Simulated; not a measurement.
# Relaxation of the atoms of LiYb2Cl5 (C2/c, 16 atoms in the cell) at several settings

```xyz
16
Lattice="7.5743 -3.2403 0.0000 7.5743 3.2403 0.0000 -0.6707 0.0000 7.0361" Properties=species:S:1:pos:R:3 pbc="T T T"
Li     3.7871    -1.6201     0.0000
Li     3.4518     1.6201     3.5181
Yb     5.7246    -1.7639     3.0310
Yb     8.7533     1.7639     4.0052
Yb     9.0886    -1.7639     0.4871
Yb     5.3892     1.7639     6.5490
Cl     5.8151     0.7619     4.0565
Cl     8.6627    -0.7619     2.9796
Cl     8.3274     0.7619     6.4977
Cl     6.1505    -0.7619     0.5385
Cl     7.0713    -2.8234     5.2771
Cl     7.4066     2.8234     1.7590
Cl    11.3773     0.4742     4.8009
Cl     3.1005    -0.4742     2.2352
Cl     2.7652     0.4742     5.7533
Cl    11.7127    -0.4742     1.2828
```

Base: PBEsol, default PAW files made with PBE run with an electronic-structure code. Its settings: kpoints.mp_grid.grid = 5 5 4; hamiltonian.xc = pbesol; hamiltonian.pseudopotentials = {kind: paw} (the program's default PAW files); scf.occupations.method = fermi_dirac; scf.occupations.width = 0.0037 Ry. Starting volume 21.59 Å³ per atom.

Each line gives the change from the base single point and the result:

- atoms moved at random; relax: default → atoms; relax.f_tol: default → 0.03 eV/Å: pressure -1.11 GPa; largest force (vector length) 0.018 eV/Å; relaxation steps 4; free energy against the base single point -0.1 meV/atom.
- atoms moved at random; relax: default → atoms; relax.f_tol: default → 0.1 eV/Å: pressure -1.11 GPa; largest force (vector length) 0.017 eV/Å; relaxation steps 4; free energy against the base single point -0.1 meV/atom.
- atoms moved at random; scf.convergence.dr2_threshold: default (1e-07 eV) → 0.001 eV; relax: default → atoms; relax.f_tol: default → 0.03 eV/Å: pressure -1.11 GPa; largest force (vector length) 0.019 eV/Å; relaxation steps 4; free energy against the base single point -0.1 meV/atom.

The starting cell comes from a database of computed structures (which also holds hypothetical and non-ambient phases and stackings), without a prior relaxation at this level. Its lattice was rescaled by a random factor within 2.5 % of one. The f electrons are in the valence without U or exact exchange, which can misplace them near the Fermi level. Spin-orbit terms, which matter for f shells, are left out. The program's pressure includes its estimate of the finite-basis (Pulay) stress.

Keys are those of the program.
